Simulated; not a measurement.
**SrTlBr2F (perovskite-derived) (P4/mmm): converging the G0W0 gap**

Wanted: a G0W0 gap for SrTlBr2F (perovskite-derived) (P4/mmm) that is converged in bands and cutoff, or an estimate of the limit.

Program: an electronic-structure code. Level of theory: G0W0 on PBE, plane waves, PAW. Results are calculated unless marked as measured.

**1. Starting point**

It takes space group P4/mmm (No. 123, tetragonal). The conventional cell has a = 6.052 Å, b = 6.052 Å, c = 4.584 Å, α = 90.00°, β = 90.00°, γ = 90.00°. Nearest to Tl lie 8 Br at 3.80 Å. Nearest to Sr lie 2 F at 2.29 Å and 4 Br at 3.03 Å. Nearest to F lie 2 Sr at 2.29 Å. Nearest to Br lie 2 Sr at 3.03 Å. It derives from SrTlF3. Farther neighbours and most contacts between anions are not listed.

The structure was relaxed with PBE-D3(BJ). The runs that relaxed it are not among those shown. Spin-orbit coupling is left out unless a step names it. The default PAW set here is soft_2. Its files were made with PBE.

**2. 126 empty bands, screening to 48 eV**

G0W0 replaces the xc potential by the self-energy, built once from these orbitals. Only a window of levels is corrected, while the sums run over the empty bands that the input names.

Contents of input.yaml:

```yaml
crystal:
  lattice:
    - [6.0522618723, 0.0, 0.0]
    - [0.0, 6.0522618723, 0.0]
    - [0.0, 0.0, 4.584386473]
  atoms:
    - { symbol: Tl, position: [0.0, 0.0, 0.0] }
    - { symbol: Sr, position: [0.5, 0.5, 0.5] }
    - { symbol: F, position: [0.5, 0.5, 0.0] }
    - { symbol: Br, position: [0.5, 0.0, 0.5] }
    - { symbol: Br, position: [0.0, 0.5, 0.5] }
kpoints:
  mp_grid: { grid: [2, 2, 4] }
hamiltonian:
  xc: pbe
scf:
  occupations: { method: fixed }
gw:
  n_empty_bands: 126
  ecut_chi: 48
  qp_bands: [v2, c2]
  qp_kpoints: band_edges
  screening: { model: contour_deformation }
```

The run is started by

```sh
dft run input.yaml --threads 4 --pin off --max-ram 17510MiB --backend cpu --events-out ev --progress --plain --runs-dir out
```

Numbers of over 12 decimals in the logs are rounded to 6 here.

Log:

```text
Engine: dft, aarch64-unknown-linux-gnu
Pseudopotentials: kind: paw
Pseudopotential: Tl, paw, valence charge 13, recommended cutoff 420 eV (normal), Tl.paw
Pseudopotential: Sr, paw, valence charge 10, recommended cutoff 420 eV (normal), Sr.paw
Pseudopotential: F, paw, valence charge 7, recommended cutoff 420 eV (normal), F.paw
Pseudopotential: Br, paw, valence charge 7, recommended cutoff 420 eV (normal), Br.paw
Functional definition: PBE
  parameter kappa = 0.804
  parameter beta = 0.066725
  exchange = pbe_x(kappa = kappa, mu = beta*pi^2/3)
  correlation = pbe_c(beta = beta)
Crystal: 5 atoms, lattice volume = 167.925 Å³
Basis set: ecut = 420 eV, 3291 PW (Γ)
Bands: 27, of which v1, the nominal top of the filled ones, is band 22 counted from 1 (21 counted from 0)
Symmetry: 16 space group operations
Space group: P4/mmm (ITA 123), of the structure as read, at distance tolerance 5.5e-5 Å
k-points: 9 of 16
Non-local potential: Tl, projectors of the file, l = 0: 2, l = 1: 2, l = 2: 2, l = 3: 1
Non-local potential: Sr, projectors of the file, l = 0: 3, l = 1: 2, l = 2: 2
Non-local potential: F, projectors of the file, l = 0: 2, l = 1: 2, l = 2: 1
Non-local potential: Br, projectors of the file, l = 0: 2, l = 1: 2, l = 2: 2
PAW form: soft (Blöchl's): semilocal exchange-correlation on the pseudo side does not see the compensation charge
PAW one-centre angular grid: Tl, 590 points (default); XC on 64 Gauss nodes
PAW one-centre angular grid: Sr, 110 points (default); XC on 64 Gauss nodes
PAW one-centre angular grid: F, 110 points (default); XC on 64 Gauss nodes
PAW one-centre angular grid: Br, 110 points (default); XC on 64 Gauss nodes
Initial density: superposition of atomic densities (neutral atoms: chi_scale 0, normalization atom), corrected by the library's trained network
Initial wavefunctions: pseudopotential atomic-orbital guess
Functional: x = pbe(κ = 0.804, μ = 0.219515), c = pbe(β = 0.066725)
SCF iter   1: F=—  HF=-21370.590011 eV  |F-HF|=—  |Δ(HF+E_count)|=         —  Δρ=1.06e-3  dr2=4.03e-3  ethr=1.77e-3  ⟨swp⟩=4.9  Hψ=1127  notcnv=0  defer=18
preconditioner: auto → Resta (q_TF=auto, 2.182 Å⁻¹)  ε∞=3.3  [insulator: Δε(μ)=2.944 eV  Ē_g=12.047 eV  n_scr=30 (ndim 8)  ℏωp=18.1 eV  f_vac=0.053  ε∞_Penn≈3.3]
SCF iter   2: F=—  HF=-21370.590032 eV  |F-HF|=—  |Δ(HF+E_count)|=   2.08e-5  Δρ=6.01e-4  dr2=8.31e-4  ethr=9.15e-6  ⟨swp⟩=3.4  Hψ=563  notcnv=0  defer=25
SCF iter   3: F=—  HF=-21370.589989 eV  |F-HF|=—  |Δ(HF+E_count)|=   4.26e-5  Δρ=3.60e-4  dr2=2.67e-4  ethr=1.89e-6  ⟨swp⟩=2.1  Hψ=445  notcnv=0  defer=24
SCF iter   4: F=—  HF=-21370.589952 eV  |F-HF|=—  |Δ(HF+E_count)|=   3.77e-5  Δρ=1.03e-4  dr2=3.10e-5  ethr=6.08e-7  ⟨swp⟩=2.0  Hψ=413  notcnv=0  defer=21
SCF iter   5: F=—  HF=-21370.589954 eV  |F-HF|=—  |Δ(HF+E_count)|=   2.26e-6  Δρ=2.65e-5  dr2=1.25e-6  ethr=7.05e-8  ⟨swp⟩=2.0  Hψ=324  notcnv=0  defer=19
SCF iter   6: F=-21370.589955 eV  HF=-21370.589955 eV  |F-HF|=6.64e-9  |Δ(HF+E_count)|=   6.98e-7  Δρ=5.41e-6  dr2=4.97e-8  ethr=2.27e-10  ⟨swp⟩=10.7  Hψ=1354  notcnv=0
SCF 1 converged in 6 iterations: F = -21370.589955 eV  dr2 = 4.97e-8
  greatest PAW one-centre occupation: 0.987 electrons in one spin orbital (limit 2), on the Sr atom at site 1 (counted from 0), in its partial waves of l = 0
NSCF: frozen V_eff on 9 k-points
G₀W₀ screening: q 1/9
[... further progress lines ...]
SCF converged after 6 iterations
Free energy (F): -21370.589955 eV
Harris-Foulkes:  -21370.589955 eV  (|F-HF|=6.64e-9)
Internal energy: -21370.589955 eV  (E = F + TS)
E sigma→0 (E₀):  -21370.589955 eV
Fermi energy:    1.886099 eV
--- Per-component energies (eV) ---
  E_band       = -274.835800
  E_kinetic    = 1050.914954
  E_local      = -3191.183205  (includes V_loc(G=0)·N_el)
  E_nonlocal   = 734.118650
  E_hartree    = 1072.353095
  E_xc         = -1014.230785
  E_vxc        = -614.601739  (∫ρ·V_xc dr)
  E_paw        = -17550.131253  (= ΣΔE_a)
  E_vpaw       = -398.787575  (= ΣTr[D̂ρ^β])
  E_aug_tail   = 0.002094  (compensation charges beyond the density's cutoff)
  E_ewald      = -2472.433506
  E_smearing   = -0.000000  (= −TS)
  E_closure    = 0.000000  (closes the sum)
  Σ components = -21370.589955   (vs F -21370.589955, Δ=0.00e0)
--- Band table (eV; the first three rows and the last of 9) ---
  k-point 0: bands = [... 18 lower, 1.5939, 1.6278, 1.6278, 1.8811, 7.3102, 7.3102, 7.6388, 8.0154, ... 1 higher]
  k-point 1: bands = [... 18 lower, 1.5867, 1.6044, 1.6526, 1.6526, 5.9910, 6.6414, 6.6414, 7.7838, ... 1 higher]
  k-point 2: bands = [... 18 lower, 1.3578, 1.7013, 1.7013, 1.7159, 4.7794, 6.1092, 6.1092, 7.9502, ... 1 higher]
  k-point 8: bands = [... 18 lower, 0.9554, 1.3191, 1.3191, 1.8861, 6.7061, 7.3201, 7.3201, 8.9603, ... 1 higher]
--- G₀W₀: contour deformation, 6 samples at zero and on the imaginary axis and 1 off it, 16 q-points, 126 empty bands' worth ---
  eigenvalues of the whole cell's RPA ε∞ on this k-mesh (on a slab, of 1 + 4πα/V) = 3.0847, 3.3956, 3.3956; static W/v taken at q = 0 is 0.298591
  gw.qp_kpoints: band_edges: 9 of 9 stored k-points solved, in 1 pass; an edge of the gap read off the rows below is read off those points alone
    ik  band        ε_KS         Σx   Σc(E_QP)       V_xc       Z   E_QP_lin       E_QP  E_QP is
     0    21      1.6278   -20.0458     2.9809   -16.0411  0.7664     0.5790     0.6040  root
     0    22      1.8811   -19.3157     2.8891   -15.4326  0.7625     0.8628     0.8871  root
     0    23      7.3102    -7.0774    -3.2102   -11.3034  0.7853     8.3555     8.3259  root
     0    24      7.3102    -7.0774    -3.2102   -11.3034  0.7853     8.3555     8.3259  root
     1    21      1.6526   -19.6953     2.8945   -15.8011  0.7666     0.6291     0.6529  root
     1    22      1.6526   -19.6953     2.8945   -15.8011  0.7666     0.6291     0.6529  root
     1    23      5.9910    -5.9845    -3.0226    -9.7880  0.8079     6.7838     6.7718  root
     1    24      6.6414    -6.2580    -3.0316   -10.1857  0.8023     7.5545     7.5374  root
     2    21      1.7013   -19.6074     2.8594   -15.7643  0.7663     0.6948     0.7176  root
     2    22      1.7159   -18.6595     2.4617   -15.2078  0.7697     0.7026     0.7258  root
     2    23      4.7794    -5.2616    -2.8004    -8.6979  0.8196     5.4213     5.4152  root
     2    24      6.1092    -5.6509    -2.9316    -9.3930  0.8112     6.9316     6.9196  root
     3    21      1.7883   -18.9842     2.4928   -15.5674  0.7692     0.8451     0.8644  root
     3    22      1.7940   -19.3464     2.9107   -15.4235  0.7623     0.7564     0.7817  root
     3    23      5.7086    -5.5163    -2.9361    -9.1898  0.8169     6.4551     6.4461  root
     3    24      7.1228    -7.0320    -3.1334   -11.1497  0.7918     8.1315     8.1071  root
     4    21      1.3688   -20.4189     3.1234   -16.1975  0.7657     0.2411     0.2709  root
     4    22      1.8352   -19.6805     2.7793   -15.9071  0.7661     0.8178     0.8411  root
     4    23      6.4019    -6.4459    -2.9827   -10.2767  0.8060     7.2641     7.2500  root
     4    24      6.5081    -6.5448    -3.0299   -10.4465  0.7989     7.3975     7.3798  root
     5    21      1.3429   -19.7337     2.9610   -15.7084  0.7668     0.2504     0.2785  root
     5    22      1.6911   -20.4748     3.1080   -16.2687  0.7618     0.5627     0.5931  root
     5    23      5.8883    -7.0683    -2.8128   -10.6995  0.8039     6.7193     6.7068  root
     5    24      6.1922    -5.1677    -3.0190    -9.0067  0.8106     7.0249     7.0122  root
[...]
7    21      1.4910   -20.5934     3.3515   -16.0895  0.7568     0.3029     0.3385  root
     7    22      1.8675   -19.3149     2.7966   -15.5835  0.7634     0.9119     0.9327  root
     7    23      6.4268    -6.3584    -2.9978   -10.2083  0.8049     7.2934     7.2789  root
     7    24      6.4268    -6.3584    -2.9978   -10.2083  0.8049     7.2934     7.2789  root
     8    21      1.3191   -21.9200     3.7543   -16.9050  0.7527     0.0136     0.0584  root
     8    22      1.8861   -19.3047     2.7849   -15.5934  0.7636     0.9395     0.9597  root
     8    23      6.7061    -7.4098    -3.0558   -11.4120  0.7900     7.6748     7.6524  root
     8    24      7.3201    -7.1428    -3.1985   -11.3561  0.7852     8.3645     8.3349  root
```

Run time: 11 s. Hardware: 4 threads of Arm Neoverse V2, shared host; peak memory 0.64 GiB.

In the SCF lines HF is the Harris–Foulkes energy and dr2 the Hartree energy of the density residual, in eV; the loop may stop once dr2 is under the threshold and the program's other checks hold. Hψ counts applications of the Hamiltonian.

This step gave:

```yaml
bands_summed: 148
rpa_eps_infinity_on_this_mesh_eigenvalues: 3.085, 3.396, 3.396
plane_waves_in_the_screening_matrix: 121
q_points_in_the_mesh: 16
g0w0_gap_on_the_mesh: 4.456 eV
k_of_the_valence_top: -0.5, -0.5, -0.5
k_of_the_conduction_bottom: 0, 0, -0.5
starting_gap_on_the_mesh: 2.893 eV
z_at_the_valence_top: 0.7636
z_at_the_conduction_bottom: 0.8196
least_direct_g0w0_gap_on_the_computed_points: 4.689 eV
```

The gap on the mesh goes from 2.89 eV to 4.46 eV, a correction of +1.56 eV. Between the two edge states, bare exchange in place of the xc potential would open the gap by 7.15 eV, and correlation takes back 5.59 eV.

**3. 501 empty bands, screening to 120 eV**

Bands and screening cutoff are moved together, since each hides the error of the other.

input.yaml, as its differences from that of step 2:

```diff
@@ -18,4 +18,4 @@
 gw:
-  n_empty_bands: 126
-  ecut_chi: 48
+  n_empty_bands: 501
+  ecut_chi: 120.0
   qp_bands: [v2, c2]
```

Log:

```text
[...]
Crystal: 5 atoms, lattice volume = 167.925 Å³
Basis set: ecut = 420 eV, 3291 PW (Γ)
Bands: 27, of which v1, the nominal top of the filled ones, is band 22 counted from 1 (21 counted from 0)
[... 1 set-up line left out ...]
[...]
k-points: 9 of 16
[...]
SCF iter   1: F=—  HF=-21370.590011 eV  |F-HF|=—  |Δ(HF+E_count)|=         —  Δρ=1.06e-3  dr2=4.03e-3  ethr=1.77e-3  ⟨swp⟩=4.9  Hψ=1127  notcnv=0  defer=18
[...]
SCF iter   6: F=-21370.589955 eV  HF=-21370.589955 eV  |F-HF|=6.64e-9  |Δ(HF+E_count)|=   6.98e-7  Δρ=5.41e-6  dr2=4.97e-8  ethr=2.27e-10  ⟨swp⟩=10.7  Hψ=1354  notcnv=0
SCF 1 converged in 6 iterations: F = -21370.589955 eV  dr2 = 4.97e-8
[...]
NSCF: frozen V_eff on 9 k-points
G₀W₀ screening: q 1/9
[... further progress lines ...]
SCF converged after 6 iterations
Free energy (F): -21370.589955 eV
[...]
Internal energy: -21370.589955 eV  (E = F + TS)
E sigma→0 (E₀):  -21370.589955 eV
Fermi energy:    1.886099 eV
[...]
--- Band table (eV; the first three rows and the last of 9) ---
  k-point 0: bands = [... 18 lower, 1.5939, 1.6278, 1.6278, 1.8811, 7.3102, 7.3102, 7.6388, 8.0154, ... 1 higher]
  k-point 1: bands = [... 18 lower, 1.5867, 1.6044, 1.6526, 1.6526, 5.9910, 6.6414, 6.6414, 7.7838, ... 1 higher]
  k-point 2: bands = [... 18 lower, 1.3578, 1.7013, 1.7013, 1.7159, 4.7794, 6.1092, 6.1092, 7.9502, ... 1 higher]
  k-point 8: bands = [... 18 lower, 0.9554, 1.3191, 1.3191, 1.8861, 6.7061, 7.3201, 7.3201, 8.9603, ... 1 higher]
[...]
bands read: the sum over 523 bands ends inside a degenerate multiplet in 1 slot, whose members it reads at an even weight; the widest, k=6: bands 523 to 524 (counted from 1) at 1/2 each
[...]
0    21      1.6278   -20.0458     2.5891   -16.0411  0.7593     0.1605     0.2122  root
     0    22      1.8811   -19.3157     2.4914   -15.4326  0.7549     0.4373     0.4894  root
     0    23      7.3102    -7.0774    -3.5283   -11.3034  0.7828     8.0205     8.0078  root
     0    24      7.3102    -7.0774    -3.5283   -11.3034  0.7828     8.0205     8.0078  root
     1    21      1.6526   -19.6953     2.4899   -15.8011  0.7594     0.1973     0.2483  root
     1    22      1.6526   -19.6953     2.4899   -15.8011  0.7594     0.1973     0.2483  root
     1    23      5.9910    -5.9845    -3.2776    -9.7880  0.8065     6.5220     6.5169  root
     1    24      6.6414    -6.2580    -3.2973   -10.1857  0.8003     7.2797     7.2717  root
[...]
8    21      1.3191   -21.9200     3.5601   -16.9050  0.7444    -0.1992    -0.1358  root
     8    22      1.8861   -19.3047     2.3857   -15.5934  0.7550     0.5150     0.5605  root
     8    23      6.7061    -7.4098    -3.3850   -11.4120  0.7872     7.3319     7.3232  root
     8    24      7.3201    -7.1428    -3.5170   -11.3561  0.7829     8.0290     8.0163  root
```

Elapsed: 1.8 min, on 4 threads; peak memory 2.2 GiB; 6.9 min of CPU time.

Numbers from this step:

```
bands summed                                 : 523
RPA ε∞ on this mesh (eigenvalues)            : 3.077, 3.380, 3.380
plane waves in the screening matrix          : 513
q-points in the mesh                         : 16
G0W0 gap on the mesh                         : 4.652 eV
k of the valence top                         : -0.5, -0.5, -0.5
k of the conduction bottom                   : 0, 0, -0.5
starting gap on the mesh                     : 2.893 eV
Z at the valence top                         : 0.7550
Z at the conduction bottom                   : 0.8187
least direct G0W0 gap on the computed points : 4.896 eV
```

Against the run with 2×2×4 mesh, 126 empty bands, screening to 48 eV, the gap moves by +0.20 eV.

**4. Side by side**

Times are wall times on 4 threads of Arm Neoverse V2, shared host, good to a factor of about two.

| mesh | files | frequency | bands summed | cutoff (eV) | start (eV) | G0W0 (eV) | time | host memory (GiB) |
| --- | --- | --- | --- | --- | --- | --- | --- | --- |
| 2×2×4 | default PAW | contour deformation | 148 | 48 | 2.893 | 4.456 | 11 s | 0.64 |
| 2×2×4 | default PAW | contour deformation | 523 | 120 | 2.893 | 4.652 | 1.8 min | 2.2 |

The parts of the quasiparticle energy at the two band edges (eV; QP = start + Σx + Σc − Vxc):

| run | edge | start | Σx | Σc | Vxc | Z | QP |
| --- | --- | --- | --- | --- | --- | --- | --- |
| 148 bands | valence top | 1.89 | -19.30 | 2.78 | -15.59 | 0.76 | 0.96 |
| 148 bands | conduction bottom | 4.78 | -5.26 | -2.80 | -8.70 | 0.82 | 5.42 |
| 523 bands | valence top | 1.89 | -19.30 | 2.39 | -15.59 | 0.76 | 0.56 |
| 523 bands | conduction bottom | 4.78 | -5.26 | -3.00 | -8.70 | 0.82 | 5.21 |

**5. What came out**

- 148 bands, 48 eV: 4.456 eV
- 523 bands, 120 eV: 4.652 eV
- estimated limit in bands and cutoff: 4.73 eV
- mesh and start: 2×2×4, PBE

In words: A line in one over the bands through the two rungs gives 4.73 eV, +0.08 eV from the top rung; with two points alone it is an unchecked estimate. The rungs stand 0.27 eV (148 bands) and 0.08 eV (523 bands) from it. From 148 to 523 bands the gap moves by +0.20 eV while the time grows 9.9-fold. Σc changes by −0.40 eV at the valence top and −0.20 eV at the conduction bottom, so both edges matter. The 2×2×4 mesh is coarse for this cell (its supercell is 12 Å along the shortest edge). The RPA ε∞ on it, from the PBE start, is 3.08 and 3.38; such meshes misread the long-range screening, most where the gap is narrow. Where an edge is built on 6p states of lead, bismuth or thallium, scalar-relativistic gaps usually stand too wide, by a few tenths to over one eV. The many-body steps are scalar-relativistic: spin-orbit coupling is not in them.

[Paths, hosts, dates, memory and timing lines, banners, echoed tables and standing remarks are left out of the program output.]

[Logs are printed without paths, hosts, clocks, repeated set-up lines and the standing remarks that a program may print on its own settings, such as how far it seeks lower states.]

[Runs of the session that timed out or met a known fault of the program may be left out.]

[Cells called generated may have been cut or substituted from an entry of the Crystallography Open Database or the Materials Project.]

[Hosts, paths, dates, database ids (printed as entryN), source tags and the programs' standing remarks are cut or masked in the printed files.]
